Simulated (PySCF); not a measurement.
Gas-phase reaction: 2 GeBr2 + 3 SiH4 ⇌ 2 H3SiGeH3 + SiBr4

Method: PySCF energies plus ideal-gas RRHO corrections (1 bar). † marks an energy on the PBE0/def2-TZVP geometry and frequencies; other levels use their own. CCSD(T) freezes the core. 6-31G* has spherical d functions here. All species are closed-shell singlets. B3LYP is the form with VWN-RPA correlation. Br, Ge: all electrons, no relativistic terms. CCSD(T) isn't extrapolated to the basis-set limit. The harmonic model lacks anharmonicity and excited electronic states, which grow with temperature; levels with a mode under 35 cm⁻¹ are left out. Internal rotation in H3SiGeH3 is treated as a harmonic vibration of one conformer, which makes the entropy rough. Soft modes under 120 cm⁻¹ make the harmonic entropy rough for GeBr2, SiBr4.

| level | ΔE electronic, kJ | ΔH°(298 K), kJ | ΔS°(298 K), J/K | ΔG°(1200 K), kJ |
|---|---|---|---|---|
| B3LYP/6-31G* | -33 | -30 | -287 | 290 |
| CCSD(T)/def2-SVP† | -129 | -123 | -286 | 196 |
| HF/def2-TZVP† | -76 | -71 | -286 | 249 |
| PBE/def2-SVP | -111 | -106 | -284 | 210 |
| PBE0/def2-SVP† | -153 | -147 | -286 | 172 |
| PBE0/def2-TZVP | -152 | -146 | -286 | 173 |
| ωB97M-V/def2-TZVP† | -142 | -137 | -286 | 182 |
| ωB97X-V/def2-TZVP† | -170 | -165 | -286 | 154 |
ΔH° is lowest at ωB97X-V/def2-TZVP† and highest at B3LYP/6-31G*. No reference value is set beside these.
